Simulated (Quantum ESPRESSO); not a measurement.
Input and output of a zone-centre phonon calculation for CoAl (Pm-3m, 2 atoms in the cell) (Quantum ESPRESSO).

Method: PBEsol, PseudoDojo standard norm-conserving (PBESOL) pseudopotentials (plane waves; Quantum ESPRESSO 7.5).

```xyz
2
Lattice="2.8514 0.0000 0.0000 0.0000 2.8514 0.0000 0.0000 0.0000 2.8514" Properties=species:S:1:pos:R:3 pbc="T T T"
Al     1.4257     1.4257     1.4257
Co     0.0000     0.0000     0.0000
```

Reference input (self-consistent single point, DFT, PBEsol, plane waves, PseudoDojo standard norm-conserving (PBESOL) pseudopotentials): ecutwfc = 100 Ry; occupations = smearing; smearing = gaussian; degauss = 0.0073499 Ry; potentials = {Al: Al.upf, Co: Co.upf}; K_POINTS = automatic 10 10 10 0 0 0; conv_thr = 1e-11 Ry; mixing_beta = 0.7. This run's input differs from it in these lines:

```diff
@@ -17,3 +17,3 @@
  smearing = 'gaussian'
- degauss = 0.0073499
+ degauss = 0.036749
 /
```

Step 2 (ph.x):

```fortran
phonons at the zone centre
&inputph
 prefix = 'coal'
 outdir = './out'
 tr2_ph = 1.0d-14
 fildyn = 'dyn.G'
/
0.0 0.0 0.0
```

Step 3 (dynmat.x):

```fortran
&input
 fildyn = 'dyn.G'
 asr = 'simple'
/
```

Output (repeated stretches shortened):

Output of step 1:

```
     Self-consistent Calculation

     iteration #  1     ecut=   100.00 Ry     beta= 0.70

---- Real-time Memory Report at c_bands before calling an iterative solver
            83 MiB given to the printing process from OS
            51 MiB allocation reported by mallinfo(arena+hblkhd)
------------------

     Threshold (ethr) on eigenvalues was too large:
     Diagonalizing with lowered threshold

---- Real-time Memory Report at c_bands before calling an iterative solver
            85 MiB given to the printing process from OS
            53 MiB allocation reported by mallinfo(arena+hblkhd)
------------------

   [... lines left out ...]

---- Real-time Memory Report at c_bands before calling an iterative solver
            95 MiB given to the printing process from OS
            63 MiB allocation reported by mallinfo(arena+hblkhd)
------------------

     total energy              =    -310.39107511 Ry
     estimated scf accuracy    <          9.2E-11 Ry

     iteration # 12     ecut=   100.00 Ry     beta= 0.70

---- Real-time Memory Report at c_bands before calling an iterative solver
            95 MiB given to the printing process from OS
            63 MiB allocation reported by mallinfo(arena+hblkhd)
------------------
     End of self-consistent calculation

     the Fermi energy is    14.4158 ev

!    total energy              =    -310.39107511 Ry
     estimated scf accuracy    <          6.1E-12 Ry
     smearing contrib. (-TS)   =      -0.00922885 Ry
     internal energy E=F+TS    =    -310.38184625 Ry

     convergence has been achieved in  12 iterations

     Forces acting on atoms (cartesian axes, Ry/au):

     atom    1 type  1   force =     0.00000000    0.00000000    0.00000000
     atom    2 type  2   force =     0.00000000    0.00000000    0.00000000

     Total force =     0.000000     Total SCF correction =     0.000000

          total   stress  (Ry/bohr**3)                   (kbar)     P=      -46.67
  -0.00031725   0.00000000   0.00000000          -46.67        0.00        0.00
   0.00000000  -0.00031725   0.00000000            0.00      -46.67        0.00
   0.00000000   0.00000000  -0.00031725            0.00        0.00      -46.67

   JOB DONE.
```

Output of step 2:

```
     Reading xml data from directory:

     ./out/coal.save/

     G-vector sticks info
     --------------------
     sticks:   dense  smooth     PW     G-vecs:    dense   smooth      PW
     Sum         933     933    285                21247    21247    3575

     Reading collected, re-writing distributed wavefunctions in ./out/

     Number and degeneracy of irreps per q-point
       N         xq(1)         xq(2)         xq(3)   N irreps
       1   0.000000000   0.000000000   0.000000000       2
        3   3

     Calculation of q =    0.0000000   0.0000000   0.0000000

     phonons at the zone centre

     bravais-lattice index     =            1
     lattice parameter (alat)  =       5.3884  a.u.
     unit-cell volume          =     156.4517 (a.u.)^3
   [... lines left out ...]
     Using radial grid of 1876 points,  6 beta functions with:

     ./Co.upf
     Pseudo is Norm-conserving + core correction, Zval = 17.0
     Using radial grid of 1388 points,  6 beta functions with:

     Mode symmetry, O_h (m-3m)  point group:

     Atomic displacements:
     There are    2 irreducible representations

     Representation     1      3 modes -  To be done

     Representation     2      3 modes -  To be done

     Alpha used in Ewald sum =   2.8000
     Representation #   1 modes #   1   2   3

     Self-consistent Calculation

      iter #   1   av.it.:  11.4
      thresh= 1.000E-02 alpha_mix =  0.700 |ddv_scf|^2 =  1.809E-05

      iter #   2   av.it.:  15.4
      thresh= 4.253E-04 alpha_mix =  0.700 |ddv_scf|^2 =  1.888E-06

   [... 3 blocks of this kind left out ...]

      iter #   6   av.it.:  15.7
      thresh= 1.146E-07 alpha_mix =  0.700 |ddv_scf|^2 =  3.237E-15
     End of self-consistent calculation

     Convergence has been achieved

     Representation #   2 modes #   4   5   6

     Self-consistent Calculation

      iter #   1   av.it.:   5.8
      thresh= 1.000E-02 alpha_mix =  0.700 |ddv_scf|^2 =  9.572E-09

      iter #   2   av.it.:  15.2
      thresh= 9.784E-06 alpha_mix =  0.700 |ddv_scf|^2 =  8.292E-10

   [... 2 blocks of this kind left out ...]

      iter #   5   av.it.:  15.5
      thresh= 2.819E-08 alpha_mix =  0.700 |ddv_scf|^2 =  1.753E-15

     End of self-consistent calculation

     Convergence has been achieved

     Number of q in the star =    1
     List of q in the star:
          1   0.000000000   0.000000000   0.000000000

     Diagonalizing the dynamical matrix

     q = (    0.000000000   0.000000000   0.000000000 )

 **************************************************************************
   [... lines left out ...]
     freq (    3) =      -0.668053 [THz] =     -22.283835 [cm-1]
     freq (    4) =       9.680172 [THz] =     322.895788 [cm-1]
     freq (    5) =       9.680172 [THz] =     322.895788 [cm-1]
     freq (    6) =       9.680172 [THz] =     322.895788 [cm-1]
 **************************************************************************

     Mode symmetry, O_h (m-3m)  point group:

     freq (   1-   3) =        -22.3  [cm-1]   --> T_1u G_15  G_4- I
     freq (   4-   6) =        322.9  [cm-1]   --> T_1u G_15  G_4- I
   JOB DONE.
```

Output of step 3:

```
     diagonalizing the dynamical matrix ...

 q =      0.00000000     0.00000000     0.00000000
 **************************************************************************
     freq (    1) =      -0.000000 [THz] =      -0.000002 [cm-1]
 (  0.000000   0.000000     0.000000   0.000000    -0.707107   0.000000   )
 (  0.000000   0.000000     0.000000   0.000000    -0.707107   0.000000   )
     freq (    2) =       0.000000 [THz] =       0.000000 [cm-1]
 (  0.707107   0.000000     0.000000   0.000000     0.000000   0.000000   )
 (  0.707107  -0.000000     0.000000   0.000000     0.000000   0.000000   )
     freq (    3) =       0.000000 [THz] =       0.000002 [cm-1]
 (  0.000000   0.000000    -0.707107   0.000000     0.000000   0.000000   )
 (  0.000000   0.000000    -0.707107   0.000000     0.000000   0.000000   )
     freq (    4) =       9.678194 [THz] =     322.829786 [cm-1]
 (  0.000000   0.000000    -0.909237   0.000000     0.000000   0.000000   )
 (  0.000000   0.000000     0.416278   0.000000     0.000000   0.000000   )
     freq (    5) =       9.678194
     Polarizability (A^3 units)
     multiply by 1.000000 for Clausius-Mossotti correction
         0.000000    0.000000    0.000000
         0.000000    0.000000    0.000000
         0.000000    0.000000    0.000000

     IR activities are in (D/A)^2/amu units

# mode   [cm-1]    [THz]      IR
    1     -0.00   -0.0000    0.0000
    2      0.00    0.0000    0.0000
    3      0.00    0.0000    0.0000
    4    322.83    9.6782    0.0000
    5    322.83    9.6782    0.0000
    6    322.83    9.6782    0.0000

   JOB DONE.
```

The run converged in 12 iterations. 

Summary of the result:
| Property | Result |
|---|---|
| Free energy E − TS | -4223.0857 eV |
| Fermi level (on the code's own zero) | 14.42 eV |
| Pressure | -4.67 GPa |
| Zone-centre frequencies (cm⁻¹; negative means imaginary) | 0, 0, 0, 323, 323, 323 |

The starting cell has typed, rounded lattice constants, without a prior relaxation at this level. Its lattice was rescaled by up to half a per cent. Spin polarisation is off. With a pressure of about -5 GPa the cell is away from its equilibrium volume at this level.
